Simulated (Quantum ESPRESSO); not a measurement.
Quantum ESPRESSO run on HgTe (R3m, 2 atoms in the cell): self-consistent single point

Computed with PBEsol, GBRV 1.5 ultrasoft (PBESOL) pseudopotentials (plane waves; Quantum ESPRESSO 7.5).

Input:

```fortran
&control
 calculation = 'scf',
 prefix = 'HgTe',
 outdir = './work',
 pseudo_dir = './',
 tprnfor = .true.,
 tstress = .true.,
/
&system
 ibrav = 0,
 nat = 2,
 ntyp = 2,
 ecutwfc = 40,
 ecutrho = 200,
 occupations = 'smearing',
 smearing = 'fd',
 degauss = 0.000734986,
/
&electrons
 conv_thr = 1.0d-10,
 mixing_beta = 0.7,
/
ATOMIC_SPECIES
Hg   200.5920  hg_pbesol_v1.uspp.F.UPF
Te   127.6000  te_pbesol_v1.uspp.F.UPF
ATOMIC_POSITIONS crystal
Hg    0.0044910000    0.0044910000    0.0044910000
Te    0.2500000000    0.2500000000    0.2500000000
K_POINTS automatic
6 6 6  0 0 0
CELL_PARAMETERS angstrom
   0.0000000000     3.2138500000     3.2138500000
   3.2138500000     0.0000000000     3.2138500000
   3.2138500000     3.2138500000     0.0000000000
```

Output (repeated stretches shortened):

```
     Message from routine setup:
     using ibrav=0 with symmetry is DISCOURAGED, use correct ibrav instead
     G-vector sticks info
     --------------------
     sticks:   dense  smooth     PW     G-vecs:    dense   smooth      PW
     Sum        1027     817    253                21547    15353    2637

     bravais-lattice index     =            0
     lattice parameter (alat)  =       8.5889  a.u.
     unit-cell volume          =     448.0262 (a.u.)^3
     number of atoms/cell      =            2
     number of atomic types    =            2
     number of electrons       =        18.00
     number of Kohn-Sham states=           13
     kinetic-energy cutoff     =      40.0000  Ry
     charge density cutoff     =     200.0000  Ry
     scf convergence threshold =      1.0E-10
     mixing beta               =       0.7000
     number of iterations used =            8  plain     mixing
     Exchange-correlation= SLA  PW   PSX  PSC
                           (   1   4  10   8   0   0   0)

     crystal axes: (cart. coord. in units of alat)
               a(1) = (   0.000000   0.707107   0.707107 )
               a(2) = (   0.707107   0.000000   0.707107 )
               a(3) = (   0.707107   0.707107   0.000000 )

     reciprocal axes: (cart. coord. in units 2 pi/alat)
               b(1) = ( -0.707107  0.707107  0.707107 )
               b(2) = (  0.707107 -0.707107  0.707107 )
               b(3) = (  0.707107  0.707107 -0.707107 )

     ./hg_pbesol_v1.uspp.F.UPF
     Pseudo is Ultrasoft + core correction, Zval = 12.0
     Using radial grid of  985 points,  6 beta functions with:
     Q(r) pseudized with  8 coefficients,  rinner =    2.000   2.000   2.000
                                                       2.000   2.000

     ./te_pbesol_v1.uspp.F.UPF
     Pseudo is Ultrasoft + core correction, Zval =  6.0
     Using radial grid of  891 points,  5 beta functions with:
     Q(r) pseudized with  6 coefficients,  rinner =    1.800   1.800   1.800
                                                       1.800   1.800

     atomic species   valence    mass     pseudopotential
     Hg               12.00   200.59200     Hg( 1.00)
     Te                6.00   127.60000     Te( 1.00)

      6 Sym. Ops. (no inversion) found

   Cartesian axes

     site n.     atom                  positions (alat units)
         1        Hg     tau(   1) = (   0.0063512   0.0063512   0.0063512  )
         2        Te     tau(   2) = (   0.3535534   0.3535534   0.3535534  )

     number of k points=    32  Fermi-Dirac smearing, width (Ry)=  0.0007
                       cart. coord. in units 2pi/alat
        k(    1) = (   0.0000000   0.0000000   0.0000000), wk =   0.0092593
        k(    2) = (   0.1178511   0.1178511  -0.1178511), wk =   0.0555556
        k(    3) = (   0.2357023   0.2357023  -0.2357023), wk =   0.0555556
   [... 29 lines left out ...]

     Dense  grid:    21547 G-vectors     FFT dimensions: (  40,  40,  40)

     Smooth grid:    15353 G-vectors     FFT dimensions: (  36,  36,  36)

     Initial potential from superposition of free atoms

     starting charge      17.9997, renormalised to      18.0000

     Self-consistent Calculation

     iteration #  1     ecut=    40.00 Ry     beta= 0.70
     Davidson diagonalization with overlap
     ethr =  1.00E-02,  avg # of iterations =  4.0

     Threshold (ethr) on eigenvalues was too large:
     Diagonalizing with lowered threshold

     Davidson diagonalization with overlap
     ethr =  2.69E-04,  avg # of iterations =  2.6

     total energy              =    -133.95248238 Ry
     estimated scf accuracy    <       0.05053764 Ry

     iteration #  2     ecut=    40.00 Ry     beta= 0.70
     Davidson diagonalization with overlap
     ethr =  2.81E-04,  avg # of iterations =  2.2

     total energy              =    -133.96374109 Ry
     estimated scf accuracy    <       0.04342962 Ry

     iteration #  3     ecut=    40.00 Ry     beta= 0.70
     Davidson diagonalization with overlap
     ethr =  2.41E-04,  avg # of iterations =  2.0

     total energy              =    -133.97345143 Ry
     estimated scf accuracy    <       0.00047870 Ry

   [... 4 blocks of this kind left out ...]

     iteration #  8     ecut=    40.00 Ry     beta= 0.70
     Davidson diagonalization with overlap
     ethr =  9.27E-11,  avg # of iterations =  3.4

     total energy              =    -133.97356133 Ry
     estimated scf accuracy    <          2.6E-09 Ry

     iteration #  9     ecut=    40.00 Ry     beta= 0.70
     Davidson diagonalization with overlap
     ethr =  1.44E-11,  avg # of iterations =  2.2

     End of self-consistent calculation

          k = 0.0000 0.0000 0.0000 (  1917 PWs)   bands (ev):

    -5.9312  -1.2650  -1.1877  -1.1877  -0.6544  -0.6544   5.4565   6.2209
     6.2615   6.2615  10.3359  10.3359  10.4047

          k = 0.1179 0.1179-0.1179 (  1931 PWs)   bands (ev):

    -5.7936  -1.2244  -1.1559  -1.1325  -0.6569  -0.6531   3.8474   5.9029
     5.9761   6.9886  10.4006  10.6989  10.8181

   [... 30 blocks of this kind left out ...]

     the Fermi energy is     6.2618 ev

!    total energy              =    -133.97356133 Ry
     estimated scf accuracy    <          4.6E-11 Ry
     smearing contrib. (-TS)   =      -0.00001000 Ry
     internal energy E=F+TS    =    -133.97355133 Ry

     The total energy is F=E-TS. E is the sum of the following terms:
     one-electron contribution =     -32.22550284 Ry
     hartree contribution      =      28.80444268 Ry
     xc contribution           =     -53.10880414 Ry
     ewald contribution        =     -77.44368703 Ry

     convergence has been achieved in   9 iterations

     Forces acting on atoms (cartesian axes, Ry/au):

     atom    1 type  1   force =    -0.00546150   -0.00546150   -0.00546150
     atom    2 type  2   force =     0.00546150    0.00546150    0.00546150

     Total force =     0.013378     Total SCF correction =     0.000003

          total   stress  (Ry/bohr**3)                   (kbar)     P=       23.28
   0.00015827   0.00003630   0.00003630           23.28        5.34        5.34
   0.00003630   0.00015827   0.00003630            5.34       23.28        5.34
   0.00003630   0.00003630   0.00015827            5.34        5.34       23.28

   JOB DONE.
```

The run converged in 9 iterations.

The starting cell has typed, rounded lattice constants, without a prior relaxation at this level. Its lattice was rescaled by up to half a per cent. One atom was moved a little off its site on purpose. The run gives no clean gap (levels at the Fermi energy touch, overlap or are partly filled at this smearing), which alone does not show that the compound is a metal.
